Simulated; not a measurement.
# What PbS2 monolayer (2H) distorts into

Aim: this structure of PbS2 monolayer (2H) is to be tested for unstable modes, and one is followed downhill.

Program: an electronic-structure code. Level of theory: DFT LDA, scalar-relativistic, plane waves, PAW. Results are calculated unless marked as measured.

This is a report of a sequence of runs, with most program output left out.

### 1. The starting structure

The cell holds 3 atoms: 1 Pb and 2 S. Cell: a = 3.666 Å, b = 3.666 Å, c = 30.000 Å, α = 90.0°, β = 90.0°, γ = 120.0°. Vacuum lies along c.

### 2. The dispersion

The cell comes from relaxations at this level that are not shown. Stability and thermal properties need the whole zone. Linear response on a 3×3×1 q mesh gives force constants as far as a supercell of that size would.

Input file input.yaml:

```yaml
crystal:
  lattice:
    - [3.6655333949, 0.0, 0.0]
    - [-1.8327666974, 3.1744450384, 0.0]
    - [0.0, 0.0, 30.0]
  atoms:
    - { symbol: Pb, position: [0.3333333333, 0.6666666667, 0.3333333333] }
    - { symbol: S, position: [0.6666666667, 0.3333333333, 0.388475928] }
    - { symbol: S, position: [0.6666666667, 0.3333333333, 0.2781907386] }
  periodic: [true, true, false]
kpoints:
  mp_grid: { grid: [12, 12, 1] }
hamiltonian:
  xc: lda
scf:
  occupations: { method: gaussian, width: 0.01 }
output:
  eigenvalues: true
phonons:
  method: dfpt
  qmesh: [3, 3, 1]
  temperatures: { t_max: 1000, t_step: 50 }
  qpath:
    path:
      - [0.0, 0.0, 0.0]
      - [0.5, 0.0, 0.0]
      - [0.33333333, 0.33333333, 0.0]
      - [0.0, 0.0, 0.0]
    npoints: 10
```

Launch:

```bash
$ dft run input.yaml --threads 8 --pin off --max-ram 14336MiB --backend cpu --events-out ev --progress --plain --runs-dir out
```

Elapsed: 1.7 min, on 8 threads of Arm Neoverse V2, shared host; peak memory 1.6 GiB; 13 min of CPU time.

This step gave:

| Item | Value |
| --- | --- |
| gap on the k-mesh | 0.07054 eV |
| sum-rule residual before enforcement | 3.13e-5 eV/Å² |
| lowest frequency on the path | -141.8 cm⁻¹ |
| point group | -6m2 |
| highest frequency on the path or at a solved wavevector | 327.3 cm⁻¹ |
| area per atom | 3.879 Å² |
| highest optical mode at the zone centre (no LO-TO term) | 327.3 cm⁻¹ |
| lowest optical zone-centre mode | -141.8 cm⁻¹ |
| lowest mode on the q mesh (acoustic modes at Γ apart) | -141.8 cm⁻¹ |

Frequencies (cm⁻¹) solved at each irreducible wavevector; negative means imaginary. Frequencies by wavevector, by row:

```tsv
q in reciprocal lattice units	star	mode 1	mode 2	mode 3	mode 4	mode 5	mode 6	mode 7	mode 8	mode 9
0 0 0	1	-141.8	-141.8	0	0	0	167.7	167.7	279.7	327.3
0 0.3333 0	6	-122.7	-13.1	59	123.4	164.3	179.7	230.4	232.1	319.9
0.3333 0.3333 0	2	11	101.1	122.5	152.2	153.8	209.4	214.1	223.5	315.5
```

Interpolated from a 3×3×1 q mesh, without the LO-TO term. The phonon branches at the labelled points (cm⁻¹):

```tsv
point	branch 1	branch 2	branch 3	branch 4	branch 5	branch 6	branch 7	branch 8	branch 9
Γ	-142	-142	0	0	0	168	168	280	327
halfway	-131	-37	51	99	110	176	214	248	322
M	-111	21	63	145	182	206	218	244	318
halfway	-63	70	80	136	194	195	214	237	317
K	11	101	122	152	154	209	214	224	316
halfway	-115	12	64	105	128	184	218	240	321
Γ	-142	-142	0	0	0	168	168	280	327
```

Symmetry leaves 3 wavevectors to solve. The lowest mode among them, the acoustic zeros apart, lies at Γ and is imaginary, 141.8i cm⁻¹, so the energy falls along it.

### 3. The mode frozen in, largest atomic shift 0 Å

The mode followed lies at Γ with frequency 141.8i cm⁻¹ and is 2-fold degenerate, the softest among the wavevectors solved. At small amplitude the distorted cell has space group no. 5 by a symmetry search on the positions. The undistorted cell that holds it gives the zero of energy on the same k mesh.

input.yaml, the sections that differ from step 2:

```yaml
output:
  forces: true
  stress: true
  eigenvalues: true
# crystal, kpoints, hamiltonian, scf: as in step 2
# phonons: removed
```

Wall time 1.5 s (8 threads); peak memory 0.62 GiB; 9.9 s of CPU time.

Numbers from this step:

```
gap on the k-mesh                : 0.07051 eV
energy from the undistorted cell : 0 meV/atom
```

### 4. The mode frozen in, largest atomic shift 0.32 Å

The atoms are moved along the unstable eigenvector, the largest shift by 0.32 Å, with the cell fixed.

Input file input.yaml:

```yaml
crystal:
  lattice:
    - [3.6655333949, 0.0, 0.0]
    - [-1.8327666974, 3.1744450384, 0.0]
    - [0.0, 0.0, 30.0]
  atoms:
    - { symbol: Pb, position: [0.3333333333, 0.6666666667, 0.3333333333] }
    - { symbol: S, position: [0.753966376, 0.4206330427, 0.388475928] }
    - { symbol: S, position: [0.5793669573, 0.246033624, 0.2781907386] }
  periodic: [true, true, false]
kpoints:
  mp_grid: { grid: [12, 12, 1] }
hamiltonian:
  xc: lda
scf:
  occupations: { method: gaussian, width: 0.01 }
output:
  forces: true
  stress: true
  eigenvalues: true
  write_density: true
  write_potential: true
  elf: true
  volumetric_format: npy
```

The job ended after 5 s (8 threads; peak memory 0.81 GiB).

This step gave:

- gap on the k-mesh: 0.4383 eV
- energy from the undistorted cell: -30.81 meV/atom

The energy, extrapolated to zero smearing, is -30.81 meV/atom against the undistorted cell.

### 5. Energy along the mode, all amplitudes (two of the runs are shown above)

An imaginary frequency means negative curvature, so the energy should fall and then rise again as anharmonic terms take over.

Numbers from this step:

| Property | Result |
| --- | --- |
| depth at the lowest point sampled | 30.81 meV/atom |
| largest atomic shift at that point | 0.32 Å |

The energy from the parent by largest atomic shift:

```tsv
largest atomic shift (Å)	energy from the parent (meV/atom)
0.000	0
0.040	-1.24
0.080	-4.71
0.140	-12.6
0.220	-23.9
0.320	-30.8
0.450	-13.6
0.600	57.6
```

Displacement at unit largest shift by atom:

```tsv
atom	x (Å)	y (Å)	z (Å)	size
Pb1	0.000	0.000	0.000	0.000
S2	0.500	0.866	0.000	1.000
S3	-0.500	-0.866	0.000	1.000
```

The lowest of the steps tried is at 0.32 Å, 30.8 meV/atom below the parent; the bottom of the well need not coincide with a step.

### 6. Relaxing from the distorted cell

Starting from the lowest point found, all atoms and the cell are let go, so that strain and other modes of the same symmetry can join in.

input.yaml: that of step 4 with these lines changed.

```diff
@@ -24 +24,6 @@
   volumetric_format: npy
+relax:
+  adjacent_minimum: "off"
+  f_tol: 0.002
+  max_steps: 120
+  cell: { stress_2d_tol: 0.005 }
```

The job ended after 61 s (8 threads; peak memory 0.96 GiB).

Relaxation path:

```tsv
step	energy less that of the first step (eV)	largest force component (eV/Å)	volume (Å³)
1	0.0000	0.4425	349.08
2	-0.0553	0.1545	359.31
3	-0.0979	0.4921	368.25
4	-0.1572	0.2581	380.46
5	-0.2108	0.0816	392.51
6	-0.2202	0.0360	398.08
7	-0.2207	0.0545	400.95
8	-0.2210	0.0009	400.95
9	-0.2210	0.0001	401.02
10*	-0.2264	0.0006	401.02
11	-0.2278	0.0124	404.57
12	-0.2282	0.0087	407.29
13	-0.2282	0.0081	407.79
14	-0.2282	0.0032	407.88
15	-0.2282	0.0005	407.81
16*	-0.2283	0.0005	407.81
```

Relaxation steps marked * repeat the geometry before them on a plane-wave basis chosen anew for their cell, so energy and pressure can jump there.

Forces are held to the 2 operations that the run works with; a distortion that breaks them can't arise in this run.

```tsv
cell as run	before	after	change
a (Å)	3.666	3.794	+3.5 %
b (Å)	3.666	3.794	+3.5 %
γ (°)	120.00	109.18	-9.0 %
```

The atoms that moved most (Å, along periodic axes as changes of fractional coordinates times the final cell, across vacuum about the mean position):

```tsv
atom	dx	dy	dz	length
S2	0.209	0.705	-0.040	0.737
S3	-0.506	-0.533	0.040	0.737
Pb1	0.297	-0.172	0.000	0.343
```

The relaxed structure:

```cif
data_structure
_symmetry_space_group_name_H-M 'P 1'
_symmetry_Int_Tables_number 1
_cell_length_a 3.7938
_cell_length_b 3.7938
_cell_length_c 30.0000
_cell_angle_alpha 90.000
_cell_angle_beta 90.000
_cell_angle_gamma 109.183
_cell_volume 407.81
loop_
_atom_site_label
_atom_site_type_symbol
_atom_site_fract_x
_atom_site_fract_y
_atom_site_fract_z
_atom_site_occupancy
Pb1 Pb 0.38887 0.61113 0.33333 1
S2 S 0.88887 0.61107 0.38715 1
S3 S 0.38893 0.11113 0.27952 1
```

Numbers from this step:

| Property | Result |
| --- | --- |
| gap on the k-mesh | 0.9050 eV |
| area per atom | 4.531 Å² |

Valence density in the ac plane at fractional y = 0.611, with atoms of Pb and S within 0.2 Å of it. It is the smooth field of the valence electrons, not physical close to the nuclei.

Ten steps, logarithmic in the rise over the least value, from '0' (0.0 e/Å³) to '9' (4.5 e/Å³), each cell a mean:
```
00000000000000
00000000000000
00000000000000
00000000000000
00000000000000
00000000000000
00000000000000
00000000000000
00000000000000
00000000000000
00000000000000
00000000000000
00000000000000
32100000112333
66532223456666
55679998755555
23578988643211
01111111111000
00000000000000
00000000000000
00000000000000
00000000000000
00000000000000
00000000000000
```
Columns run along a (3.8 Å), rows up along c (30.0 Å). Atoms in or near the plane, at fractional coordinates: Pb at (0.39, 0.33), S at (0.89, 0.39).

Electrostatic potential energy in the ac plane at fractional y = 0.611, with atoms of Pb and S within 0.2 Å of it. With pseudopotentials it is smooth inside the atoms' cores, unlike the true potential.

Ten even steps from '_' (-35 eV) to '@' (0 eV), each cell a mean:
```
@@@@@@@@@@@@@@@@@@@@@@@@@@@@
@@@@@@@@@@@@@@@@@@@@@@@@@@@@
@@@@@@@@@@@@@@@@@@@@@@@@@@@@
@@@@@@@@@@@@@@@@@@@@@@@@@@@@
@@@@@@@@@@@@@@@@@@@@@@@@@@@@
@@@@@@@@@@@@@@@@@@@@@@@@@@@@
@@@@@@@@@@@@@@@@@@@@@@@@@@@@
@@@@@@@@@@@@@@@@@@@@@@@@@@@@
@@@@@@@@@@@@@@@@@@@@@@@@@@@@
@@@@@@@@@@@@@@@@@@@@@@@@@@@@
@@@@@@@@@@@@@@@@@@@@@@@@@@@@
@@@@@@@@@@@@@@@@@@@@@@@@@@@@
@@@@@@@@@@@@@@@@@@@@@@@@@@@@
@@@@@@@@@@@@@@@@@@@@@@%%%%%%
__--##%%%%%%%%%%%%**::______
****--..__..__..::++****++++
%%##++--::....::--**%%%%@@@@
@@@@@@@@@@@@@@@@@@@@@@@@@@@@
@@@@@@@@@@@@@@@@@@@@@@@@@@@@
@@@@@@@@@@@@@@@@@@@@@@@@@@@@
@@@@@@@@@@@@@@@@@@@@@@@@@@@@
@@@@@@@@@@@@@@@@@@@@@@@@@@@@
@@@@@@@@@@@@@@@@@@@@@@@@@@@@
@@@@@@@@@@@@@@@@@@@@@@@@@@@@
```
Columns run along a (3.8 Å; values clipped at the 3rd and 97th percentile), rows up along c (30.0 Å). Atoms in or near the plane, at fractional coordinates: Pb at (0.39, 0.33), S at (0.89, 0.39).

ELF in the ac plane at fractional y = 0.611, with atoms of Pb and S within 0.2 Å of it. It is the smooth field of the valence electrons, not physical close to the nuclei.

Ten even steps from '0' (0.00) to '9' (0.79), each cell a mean:
```
00000000000000
00000000000000
00000000000000
00000000000000
00000000000000
00000000000000
00000000000000
00000000000000
00000000000000
00000000000000
00000000000000
00000000000000
00000000000000
76420000357888
89852113699745
66532222456666
12333223432100
00100000110000
00000000000000
00000000000000
00000000000000
00000000000000
00000000000000
00000000000000
```
Columns run along a (3.8 Å), rows up along c (30.0 Å). Atoms in or near the plane, at fractional coordinates: Pb at (0.39, 0.33), S at (0.89, 0.39).

The distorted start has space group C2; the relaxation ends in C222.

### 7. The new phase in its own primitive cell

The relaxed structure is symmetrised, reduced to its primitive cell and relaxed tightly, as its phonons need.

Input file input.yaml:

```yaml
crystal:
  lattice:
    - [3.7768924697, 0.3575756504, 0.0]
    - [-1.5787766378, 3.4496726513, 0.0]
    - [0.0, 0.0, 30.0]
  atoms:
    - { symbol: Pb, position: [0.3888707647, 0.6111292353, 0.3333333333] }
    - { symbol: S, position: [0.8888675494, 0.6110716476, 0.3871450318] }
    - { symbol: S, position: [0.3889283524, 0.1111324506, 0.2795216348] }
  periodic: [true, true, false]
kpoints:
  mp_grid: { grid: [8, 8, 1] }
hamiltonian:
  xc: lda
scf:
  occupations: { method: fixed }
output:
  forces: true
  stress: true
  eigenvalues: true
relax:
  adjacent_minimum: "off"
  f_tol: 0.001
  max_steps: 60
  cell: { stress_2d_tol: 0.002 }
```

It took 9.8 s on 8 threads; peak memory 0.83 GiB.

Little changed from the start: no atom moved by 0.005 Å and no cell edge by 0.1 %.

Numbers from this step:

```
gap on the k-mesh  : 0.9044 eV
direct gap on mesh : 0.9044 eV
area per atom      : 4.532 Å²
```

The largest force component left is 0.20 meV/Å, within the tolerances set.

### 8. Modes of the new phase, k-mesh 8×8×1, occupations fixed

A relaxed structure may still be a saddle point, so its zone-centre modes are computed. The response to a homogeneous field gives the Born charges and the dielectric tensor, and its change with displacement the Raman tensors.

Input file input.yaml:

```yaml
crystal:
  lattice:
    - [3.7772928794, 0.3572252363, 0.0]
    - [-1.5792803102, 3.4498442093, 0.0]
    - [0.0, 0.0, 30.0]
  atoms:
    - { symbol: Pb, position: [0.3888838088, 0.6111161912, 0.3333333333] }
    - { symbol: S, position: [0.8888794002, 0.6110965424, 0.3871394121] }
    - { symbol: S, position: [0.3889034576, 0.1111205998, 0.2795272545] }
  periodic: [true, true, false]
kpoints:
  mp_grid: { grid: [8, 8, 1] }
hamiltonian:
  xc: lda
scf:
  occupations: { method: fixed }
output:
  eigenvalues: true
phonons:
  method: dfpt
  dielectric: true
  raman: true
```

Wall time 3.6 min (8 threads); peak memory 3.5 GiB.

Numbers from this step:

```yaml
sum_rule_residual_before_enforcement: 2.24e-4 eV/Å²
miss_of_the_charge_sum_rule: 0.002434 e
estimated_error_of_the_dielectric_tensor: 0.01111
estimated_error_of_the_born_charges: 0.02598 e
point_group: 2
highest_optical_mode_at_the_zone_centre_no_lo_to_term: 329.2 cm⁻¹
lowest_optical_zone_centre_mode: -20.36 cm⁻¹
largest_born_charge_third_of_the_trace: 2.874 e
```

Without the LO-TO term. Patterns of degenerate modes are one choice out of their space. The modes at Γ (shares of kinetic energy by element, %) (negative means imaginary):

```tsv
mode	frequency (cm⁻¹)	symmetry	Pb %	S %
1	-20.4	B	17	83
2	0.0	acoustic	76	24
3	0.0	acoustic	76	24
4	0.0	acoustic	76	24
5	55.8	A	8	92
6	256.9	B	7	93
7	277.2	A	15	85
8	294.3	A	0	100
9	329.2	B	24	76
```

Displacements in mode 1 (-20.4 cm⁻¹), the largest set to 1:
```
Pb1 -0.12 -0.22  0.00
S2  -0.12  1.00  0.00
S3   0.93  0.40  0.00
```

Displacements in mode 9 (329.2 cm⁻¹), the largest set to 1:
```
Pb1  0.00  0.00 -0.31
S2   0.00  0.00  1.00
S3   0.00  0.00  1.00
```

High-frequency dielectric tensor, averaged over the cell of height 30.0 Å or as lengthened by the program, vacuum included. Tensor:

```tsv
	x	y	z
x	2.685	-0.254	0
y	-0.254	2.392	0
z	0	0	1.165
```

Born charge (rows field, columns displacement) (e), principal values of the symmetric part by kind of site:

```tsv
atom	atoms with these values	low	middle	high	mean
Pb1	1	0.30	3.69	4.63	2.87
S2	2	-3.05	-1.11	-0.15	-1.44
```

In full for Pb1:

```
 4.40 -0.41  0.00
-0.41  3.93  0.00
 0.00  0.00  0.30
```

Transverse modes; imaginary modes are left out. Infrared lines, with heights relative to the strongest:

```tsv
position (cm⁻¹)	label	relative intensity
56	A	13
257	B	63
277	A	100
294	A	0.0
329	B	0.4
```

Activity x (w_L - w)^4 (n + 1)/w, 532 nm, 300 K; imaginary modes are left out; the tensors are static ones, while 532 nm light lies above the computed direct gap, where resonance would change the heights. Raman lines, with heights relative to the strongest:

```tsv
position (cm⁻¹)	label	relative intensity
56	A	0.2
257	B	0.2
277	A	0.1
294	A	100
329	B	0.2
```

Before it was imposed, the acoustic sum rule was missed by 2.2e-4 eV/Å² and the charge sum rule by 0.0024 e. Small misses are needed for a sound result but don't prove that mesh and cutoff are converged. The lowest optical mode is imaginary, 20.4i cm⁻¹, so the energy falls along it.

### 9. Summary of results

- unstable mode of the parent: q = (0, 0, 0), 142i cm⁻¹
- depth at the lowest point sampled: 30.8 meV/atom
- largest atomic shift at that point: 0.32 Å
- space group reached (within 0.01 Å): C222
- energy gained over the parent (first relaxation, on the mesh of the frozen mode): 107 meV/atom
- area per atom, phase reached: 4.53 Å²
- gap on the k-mesh, phase reached: 0.904 eV
- lowest optical zone-centre mode, phase reached: -20.4 cm⁻¹
- highest optical mode at the zone centre (no LO-TO term), phase reached: 329 cm⁻¹

What this shows: Along this mode the structure falls into C222, 107 meV/atom below the parent. At the parent's cell the well is 30.81 meV/atom deep on the steps tried, with its lowest point at a shift of 0.32 Å. Relaxing atoms and cell changes the gain by +76.11 meV/atom against the lowest step (energies at zero smearing). Most of the total comes from this relaxation. The new phase still has an imaginary mode at the zone centre of its cell, so it is a saddle point on the way to a lower structure. Of the 4 patterns followed to their end from this parent, this one ends 113 meV/atom above the lowest, P-3m1. Each path keeps the symmetry of its pattern, so a lower phase may lie along a pattern not tried. In a sheet or slab the interpolated bending branch near Γ is rough, since the rotational sum rule isn't imposed. Dielectric tensors refer to the cell with its vacuum. Spin-orbit coupling is left out, which can matter for the heavy elements here. The starting cell was built on a prototype and not taken from a measurement.

[Logs are printed without paths, hosts, clocks, repeated set-up lines and the standing remarks that a program may print on its own settings, such as how far it seeks lower states.]

[Hosts, paths, dates, database ids (printed as entryN), source tags and the programs' standing remarks are cut or masked in the printed files.]
